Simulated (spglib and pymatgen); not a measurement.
# Sr3Hg2 structure problem

Space group P4/mbm (No. 127); a = b = 9.012 Å, c = 4.494 Å, α = β = γ = 90.00°

| atom | site | symmetry | x | y | z |
|---|---|---|---|---|---|
| Sr | 2a | 4/m.. | 0.0000 | 0.0000 | 0.0000 |
| Sr | 4h | m.2m | 0.3473 | 0.1527 | 0.5000 |
| Hg | 4g | m.2m | 0.1432 | 0.3568 | 0.0000 |

**Question.** Compute the powder pattern for Cu Kα radiation (λ = 1.54184 Å).

**Answer.** Simulated powder pattern, Cu Kα, λ = 1.54184 Å (kinematic, ideal powder, no thermal factors, no anomalous dispersion; the 30 strongest lines at most, above 1 %, up to 2θ = 90°):

```json
[
 {"2θ (°)": "13.90", "d (Å)": "6.373", "I/Imax (%)": "11", "hkl": "(110)"},
 {"2θ (°)": "19.75", "d (Å)": "4.494", "I/Imax (%)": "16", "hkl": "(001)"},
 {"2θ (°)": "22.05", "d (Å)": "4.030", "I/Imax (%)": "15", "hkl": "(210)"},
 {"2θ (°)": "29.78", "d (Å)": "3.000", "I/Imax (%)": "100", "hkl": "(211)"},
 {"2θ (°)": "31.39", "d (Å)": "2.850", "I/Imax (%)": "38", "hkl": "(310)"},
 {"2θ (°)": "37.36", "d (Å)": "2.407", "I/Imax (%)": "13", "hkl": "(311)"},
 {"2θ (°)": "40.02", "d (Å)": "2.253", "I/Imax (%)": "9.7", "hkl": "(400)"},
 {"2θ (°)": "40.13", "d (Å)": "2.247", "I/Imax (%)": "13", "hkl": "(002)"},
 {"2θ (°)": "41.33", "d (Å)": "2.184", "I/Imax (%)": "9.4", "hkl": "(321)"},
 {"2θ (°)": "42.56", "d (Å)": "2.124", "I/Imax (%)": "8.0", "hkl": "(330)"},
 {"2θ (°)": "44.98", "d (Å)": "2.015", "I/Imax (%)": "3.9", "hkl": "(420)"},
 {"2θ (°)": "46.18", "d (Å)": "1.966", "I/Imax (%)": "8.3", "hkl": "(411)"},
 {"2θ (°)": "46.26", "d (Å)": "1.963", "I/Imax (%)": "4.6", "hkl": "(212)"},
 {"2θ (°)": "51.81", "d (Å)": "1.765", "I/Imax (%)": "19", "hkl": "(312)"},
 {"2θ (°)": "57.88", "d (Å)": "1.593", "I/Imax (%)": "5.3", "hkl": "(440)"},
 {"2θ (°)": "57.97", "d (Å)": "1.591", "I/Imax (%)": "6.6", "hkl": "(402)"},
 {"2θ (°)": "58.89", "d (Å)": "1.568", "I/Imax (%)": "23", "hkl": "(521)"},
 {"2θ (°)": "59.92", "d (Å)": "1.544", "I/Imax (%)": "5.9", "hkl": "(332)"},
 {"2θ (°)": "61.76", "d (Å)": "1.502", "I/Imax (%)": "4.0", "hkl": "(600)"},
 {"2θ (°)": "61.78", "d (Å)": "1.502", "I/Imax (%)": "3.2", "hkl": "(441)"},
 {"2θ (°)": "61.84", "d (Å)": "1.500", "I/Imax (%)": "3.0", "hkl": "(422)"},
 {"2θ (°)": "66.44", "d (Å)": "1.407", "I/Imax (%)": "5.3", "hkl": "(611)"},
 {"2θ (°)": "66.60", "d (Å)": "1.404", "I/Imax (%)": "10", "hkl": "(213)"},
 {"2θ (°)": "70.06", "d (Å)": "1.343", "I/Imax (%)": "3.7", "hkl": "(541)"},
 {"2θ (°)": "72.77", "d (Å)": "1.300", "I/Imax (%)": "5.4", "hkl": "(442)"},
 {"2θ (°)": "76.25", "d (Å)": "1.249", "I/Imax (%)": "4.4", "hkl": "(602)"},
 {"2θ (°)": "81.31", "d (Å)": "1.183", "I/Imax (%)": "5.6", "hkl": "(730)"},
 {"2θ (°)": "84.70", "d (Å)": "1.144", "I/Imax (%)": "2.6", "hkl": "(731)"},
 {"2θ (°)": "87.23", "d (Å)": "1.118", "I/Imax (%)": "4.1", "hkl": "(651)"},
 {"2θ (°)": "87.37", "d (Å)": "1.116", "I/Imax (%)": "8.0", "hkl": "(523)"}
]
```

Structure: Materials Project mp-13427, relaxed with DFT. Analysis: spglib and pymatgen, 0.01 Å.
